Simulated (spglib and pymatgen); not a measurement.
Consider the following.

```xyz
13
Lattice="4.8912 -2.7925 0.0000 4.8912 2.7925 0.0000 -3.2498 0.0000 6.3567" Properties=species:S:1:pos:R:3 pbc="T T T"
Ca     6.5461     0.0000     2.6009
Ca    -0.0134     0.0000     3.7558
Ca     0.0000     0.0000     0.0000
V      3.2576     0.0000     4.9951
V      3.2751     0.0000     1.3616
O      2.4510     1.4334     4.4162
O      4.0817    -1.4334     1.9405
O      4.0817     1.4334     1.9405
O      2.4510    -1.4334     4.4162
O      6.4549     0.0000     0.3516
O      0.0778     0.0000     6.0051
O      1.6104     0.0000     1.8983
O      4.9223     0.0000     4.4584
```

Problem. Reduce this cell to its standard setting and name the space group.

Solution. Monoclinic, point group 2/m, Pearson symbol mS26; the primitive cell holds 13 atoms. Sites, in one of the equivalent choices of origin:

Space group C2/m (No. 12); a = 9.7825 Å, b = 5.5850 Å, c = 7.1392 Å, α = 90.00°, β = 117.08°, γ = 90.00°

```
atom  site  symmetry       x       y       z
----  ----  --------  ------  ------  ------
Ca      4i         m  0.1949  0.0000  0.5908
Ca      2a       2/m  0.0000  0.0000  0.0000
V       4i         m  0.4060  0.0000  0.2142
O       8j         1  0.0187  0.2433  0.3053
O       4i         m  0.1782  0.5000  0.0553
O       4i         m  0.2638  0.0000  0.2986
```

The structure is the DFT-relaxed one (GGA, GGA+U or r2SCAN) of Materials Project entry mp-1182001. (spglib and pymatgen; tolerance 0.01 Å.)
